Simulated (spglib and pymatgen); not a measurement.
Space group Cmcm (No. 63); a = 4.160 Å, b = 16.291 Å, c = 10.947 Å, α = β = γ = 90.00°

```json
[
 {"atom": "Cs", "site": "4c", "symmetry": "m2m", "x": "0.0000", "y": "0.2559", "z": "0.2500"},
 {"atom": "Er", "site": "4a", "symmetry": "2/m..", "x": "0.0000", "y": "0.0000", "z": "0.0000"},
 {"atom": "Zn", "site": "4c", "symmetry": "m2m", "x": "0.0000", "y": "0.5371", "z": "0.2500"},
 {"atom": "Se", "site": "4c", "symmetry": "m2m", "x": "0.0000", "y": "0.0556", "z": "0.7500"},
 {"atom": "Se", "site": "8f", "symmetry": "m..", "x": "0.0000", "y": "0.6147", "z": "0.0579"}
]
```

In the conventional cell, repeated periodically, the Er atom at (0.0000, 0.0000, 0.0000) of the first cell is removed; no atom relaxes.

Problem. What space group results, and how do the sites split?

Solution. Monoclinic, point group 2/m (order 4, from 8), Pearson symbol mP23. (No energy is implied.) Sites in one of the equivalent settings:

Space group P2/m (No. 10); a = 10.947 Å, b = 4.160 Å, c = 16.291 Å, α = β = γ = 90.00°

```json
[
 {"atom": "Cs", "site": "2m", "symmetry": "m", "x": "0.2500", "y": "0.0000", "z": "0.2559"},
 {"atom": "Cs", "site": "2n", "symmetry": "m", "x": "0.7500", "y": "0.5000", "z": "0.2441"},
 {"atom": "Er", "site": "1d", "symmetry": "2/m", "x": "0.5000", "y": "0.0000", "z": "0.0000"},
 {"atom": "Zn", "site": "2n", "symmetry": "m", "x": "0.2500", "y": "0.5000", "z": "0.0371"},
 {"atom": "Zn", "site": "2m", "symmetry": "m", "x": "0.2500", "y": "0.0000", "z": "0.5371"},
 {"atom": "Se", "site": "2n", "symmetry": "m", "x": "0.2500", "y": "0.5000", "z": "0.4444"},
 {"atom": "Se", "site": "2m", "symmetry": "m", "x": "0.7500", "y": "0.0000", "z": "0.0556"},
 {"atom": "Se", "site": "2m", "symmetry": "m", "x": "0.0579", "y": "0.0000", "z": "0.6147"},
 {"atom": "Se", "site": "2n", "symmetry": "m", "x": "0.0579", "y": "0.5000", "z": "0.1147"},
 {"atom": "Se", "site": "2n", "symmetry": "m", "x": "0.4421", "y": "0.5000", "z": "0.1147"},
 {"atom": "Se", "site": "2m", "symmetry": "m", "x": "0.5579", "y": "0.0000", "z": "0.3853"},
 {"atom": "Er", "site": "1h", "symmetry": "2/m", "x": "0.5000", "y": "0.5000", "z": "0.5000"},
 {"atom": "Er", "site": "1f", "symmetry": "2/m", "x": "0.0000", "y": "0.5000", "z": "0.5000"}
]
```

Structure: Materials Project mp-7155, relaxed with DFT. Worked out with spglib and pymatgen to 0.01 Å.
